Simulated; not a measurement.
# What a tighter setting buys: basis.ecutwfc, Tl5Se2I (I4/mcm, 16 atoms in the cell)

Cell: a = 9.4379 Å, b = 9.4379 Å, c = 9.4379 Å, α = 123.61°, β = 123.61°, γ = 83.85°.

Method of the run: PBEsol, default PAW files made with PBE (plane waves).

Base settings: basis.ecutwfc = 420 eV; kpoints.mp_grid.grid = 3 3 3; hamiltonian.xc = pbesol; hamiltonian.pseudopotentials = {kind: paw} (the program's default PAW files); scf.occupations.method = fixed.

Misses are taken against the tightest run, 840 eV, which need not be fully converged itself. The energy is the free energy per atom.

The count of work is k-points × plane waves × bands × iterations; it is no time, and leaves out set-up, grids and terms that scale otherwise. Core times come from one kind of shared machine and are given to one figure; runs under 30 s give none.

The program's pressure holds its estimate of the finite-basis (Pulay) stress, which hides part of the cutoff error; the uncorrected pressure shows it.

The starting cell comes from a database of computed structures (which also holds hypothetical and non-ambient phases and stackings), without a prior relaxation at this level. Its lattice was rescaled by a random factor within 2.5 % of one. The program's pressure includes its estimate of the finite-basis (Pulay) stress.

| basis.ecutwfc | energy less reference (meV/atom) | pressure less reference (GPa) | largest difference in the force on any atom (eV/Å) | uncorrected pressure less reference (GPa) | count of work / reference | core time / reference (rough) |
|---|---|---|---|---|---|---|
| 170 eV | 14002.31 | 0.86 | 0.106 | -256.00 | 0.091 | – |
| 210 eV | 3258.80 | -0.10 | 0.093 | -79.57 | 0.12 | – |
| 250 eV | 637.76 | -0.01 | 0.019 | -21.66 | 0.16 | – |
| 295 eV | 66.64 | 0.02 | 0.003 | -3.39 | 0.21 | – |
| 335 eV | 5.75 | 0.01 | 0.001 | -0.34 | 0.22 | – |
| 380 eV | 1.67 | 0.00 | 0.000 | -0.01 | 0.30 | – |
| 420 eV | 1.07 | 0.00 | 0.000 | -0.02 | 0.31 | 0.4 |
| 485 eV | 0.26 | 0.00 | 0.000 | 0.00 | 0.44 | 0.5 |
| 545 eV | 0.18 | 0.00 | 0.000 | 0.00 | 0.52 | 0.5 |
| 630 eV | 0.07 | 0.00 | 0.000 | 0.00 | 0.65 | 0.7 |
| 735 eV | 0.03 | 0.00 | 0.000 | 0.00 | 0.72 | 0.8 |
| 840 eV | 0.00 | 0.00 | 0.000 | 0.00 | 1.0 | 1 |

Coarsest setting among those run that, with all tighter ones, holds the energy within 10 meV/atom of the reference: 335 eV, off by 5.7 meV/atom; it needs 0.22 of the reference's count of work.

Coarsest setting among those run that, with all tighter ones, holds the energy within 0.5 meV/atom of the reference: 485 eV, off by 0.26 meV/atom; its saving against the reference is no more than about a factor of 2 in time.

The step from 210 eV to 380 eV: it takes the miss in the energy from 3300 to 1.7 meV/atom, for 2.4 times the count of work.

Keys are those of the program.
